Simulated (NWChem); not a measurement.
# CH2GaNO; SMILES C(=[N][GaH2])=O

```xyz
6

Ga     0.0556    -1.1321     0.0000
H      1.6042    -1.3752     0.0000
H     -1.1238    -2.1561     0.0000
N     -0.4938     0.6446     0.0000
C     -0.0917     1.7877     0.0000
O      0.2255     2.9237     0.0000
```
Atoms are numbered in this order, from 1.

Program: NWChem. The geometry was optimised at B3LYP/6-31G* (spherical d). Ions are spin-unrestricted doublets at the neutral geometry; other ion states weren't tried.

For level B3LYP/aug-cc-pVDZ:

```yaml
"−ε(HOMO) (eV)": 8.10
```

### Question
What are these values for level PBE0/aug-cc-pVDZ?

### Answer
The −ε(HOMO) (eV) comes out as 8.32.
